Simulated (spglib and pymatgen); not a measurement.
**Mn₂Bi₃O₇: one structure**

Input:

```
CELL_PARAMETERS angstrom
     10.28643    -2.91659     0.00000
     10.28643     2.91659     0.00000
      0.00000     0.00000     5.80217
ATOMIC_POSITIONS crystal
  Mn 0.36843 0.84315 0.49186
  Mn 0.63157 0.15685 0.99186
  Mn 0.15685 0.63157 0.49186
  Mn 0.84315 0.36843 0.99186
  Bi 0.16066 0.83934 0.08336
  Bi 0.83934 0.16066 0.58336
  Bi 0.95724 0.41256 0.46779
  Bi 0.04276 0.58744 0.96779
  Bi 0.58744 0.04276 0.46779
  Bi 0.41256 0.95724 0.96779
  O  0.78848 0.21152 0.96815
  O  0.21152 0.78848 0.46815
  O  0.05875 0.36889 0.07026
  O  0.94125 0.63111 0.57026
  O  0.63111 0.94125 0.07026
  O  0.36889 0.05875 0.57026
  O  0.62407 0.62095 0.24583
  O  0.37593 0.37905 0.74583
  O  0.37905 0.37593 0.24583
  O  0.62095 0.62407 0.74583
  O  0.11811 0.07283 0.21350
  O  0.88189 0.92717 0.71350
  O  0.92717 0.88189 0.21350
  O  0.07283 0.11811 0.71350
```

**Question.** Reduce this cell to its standard setting and name the space group.

**Answer.** Orthorhombic, point group mm2, Pearson symbol oS48; the primitive cell holds 24 atoms. Sites, in one of the equivalent choices of origin:

Space group Cmc2₁ (No. 36); a = 20.5729 Å, b = 5.8332 Å, c = 5.8022 Å, α = β = γ = 90.00°

```
atom  site  symmetry       x       y       z
----  ----  --------  ------  ------  ------
Mn      8b         1  0.1058  0.2626  0.4919
Bi      4a       m..  0.0000  0.1607  0.0834
Bi      8b         1  0.3151  0.2723  0.4678
O       4a       m..  0.0000  0.2115  0.4681
O       8b         1  0.2862  0.3449  0.0703
O       8b         1  0.3775  0.0016  0.2458
O       8b         1  0.0955  0.0226  0.2135
```

Coordinates from mp-1190266 of the Materials Project (computed, not measured). Analysis: spglib and pymatgen, 0.01 Å.
